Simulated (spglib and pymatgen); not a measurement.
**NaScCl4: a form to analyse**

```cif
data_Cl16Na4Sc4
_chemical_formula_sum 'Na4 Sc4 Cl16'
_space_group_name_H-M_alt 'Pbcn'
_space_group_IT_number 60
_space_group_name_Hall '-P 2n 2ab'
_cell_length_a 6.20482
_cell_length_b 15.50500
_cell_length_c 6.37509
_cell_angle_alpha 90.000
_cell_angle_beta 90.000
_cell_angle_gamma 90.000
loop_
_atom_site_label
_atom_site_type_symbol
_atom_site_symmetry_multiplicity
_atom_site_Wyckoff_symbol
_atom_site_fract_x
_atom_site_fract_y
_atom_site_fract_z
_atom_site_occupancy
Na1 Na 4 c 0.00000 0.68043 0.25000 1
Sc1 Sc 4 c 0.00000 0.07074 0.75000 1
Cl1 Cl 8 d 0.26601 0.32120 0.10334 1
Cl2 Cl 8 d 0.22523 0.05043 0.07465 1
```

Question: Treat the ions as point charges Na +1, Sc +3, Cl -1: what are the Madelung potentials and the lattice sum per formula unit?

Answer: Ewald energy -58.86 eV per NaScCl4 (-5679 kJ/mol). Potentials: Na (4c) -10.52 V, Sc (4c) -22.06 V, Cl (8d at 0.266, 0.321, 0.103) 9.00 V, Cl (8d at 0.225, 0.050, 0.075) 11.51 V (zero of potential: the cell average). This is the point-charge term alone, without repulsion, polarisation or covalency.

Structure: Materials Project mp-29432, relaxed with DFT. Worked out with spglib and pymatgen to 0.01 Å.
